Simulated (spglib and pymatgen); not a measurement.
Space group R-3m, hexagonal axes (No. 166); a = b = 4.2013 Å, c = 23.8055 Å, α = β = 90.00°, γ = 120.00°

| atom | site | symmetry | x | y | z |
|---|---|---|---|---|---|
| Rb | 3a | -3m | 0.0000 | 0.0000 | 0.0000 |
| Ho | 3b | -3m | 0.0000 | 0.0000 | 0.5000 |
| Se | 6c | 3m | 0.0000 | 0.0000 | 0.2316 |

Task: With the formal charges Rb +1, Ho +3, Se -2, give the electrostatic site potentials and the Ewald energy per formula unit.

Result: Ewald energy -73.82 eV per RbHoSe2 (-7122 kJ/mol). Potentials: Rb (3a) -9.30 V, Ho (3b) -23.12 V, Se (6c) 17.24 V (zero of potential: the cell average). This is the point-charge term alone, without repulsion, polarisation or covalency.

Structure: Materials Project mp-10783, relaxed with DFT. Analysis: spglib and pymatgen, 0.01 Å.
